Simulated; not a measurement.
Pair distribution function (total) of Si (diamond structure), cell Si64, started from the crystal, held near 2 GPa [in the run: it stayed crystalline; mean temperature 302 K (target 300 K); density 2.31 g/cm³; Γ point only, which a denser mesh shifts by -0.7 GPa in pressure and 0.03 eV/Å in forces], from MD at 302 K. The numbers are results of PBE (plane waves, PAW), not measurements. Volume per atom 20.23 Å³, mean pressure 2.0 GPa.

(r (Å), g(r)): (1.50, 0.00); (1.54, 0.00); (1.58, 0.00); (1.62, 0.00); (1.66, 0.00); (1.70, 0.00); (1.74, 0.00); (1.78, 0.00); (1.82, 0.00); (1.86, 0.00); (1.90, 0.00); (1.94, 0.00); (1.98, 0.00); (2.02, 0.00); (2.06, 0.00); (2.10, 0.00); (2.14, 0.00); (2.18, 0.01); (2.22, 0.16); (2.26, 1.20); (2.30, 4.61); (2.34, 8.35); (2.38, 7.95); (2.42, 4.55); (2.46, 1.60); (2.50, 0.32); (2.54, 0.07); (2.58, 0.01); (2.62, 0.00); (2.66, 0.00); (2.70, 0.00); (2.74, 0.00); (2.78, 0.00); (2.82, 0.00); (2.86, 0.00); (2.90, 0.00); (2.94, 0.00); (2.98, 0.00); (3.02, 0.00); (3.06, 0.00); (3.10, 0.00); (3.14, 0.00); (3.18, 0.00); (3.22, 0.00); (3.26, 0.00); (3.30, 0.00); (3.34, 0.00); (3.38, 0.00); (3.42, 0.00); (3.46, 0.00); (3.50, 0.01); (3.54, 0.04); (3.58, 0.15); (3.62, 0.33); (3.66, 0.70); (3.70, 1.51); (3.74, 2.76); (3.78, 4.03); (3.82, 5.06); (3.86, 5.28); (3.90, 4.86); (3.94, 3.54); (3.98, 2.27); (4.02, 1.18); (4.06, 0.55); (4.10, 0.20); (4.14, 0.09); (4.18, 0.08); (4.22, 0.15); (4.26, 0.30); (4.30, 0.60); (4.34, 1.01); (4.38, 1.61); (4.42, 2.27); (4.46, 2.84); (4.50, 3.27); (4.54, 3.26); (4.58, 2.79); (4.62, 2.18); (4.66, 1.45); (4.70, 0.92); (4.74, 0.51); (4.78, 0.25); (4.82, 0.10); (4.86, 0.05); (4.90, 0.02); (4.94, 0.01); (4.98, 0.00); (5.02, 0.00); (5.06, 0.01)

Problem. State where the first shell ends and the number of neighbours in it.

Solution. g is nil from 2.6 to 3.5 Å, so any cut there serves; 4.0 neighbours in the shell, from n = 4πρ∫r²g(r)dr.
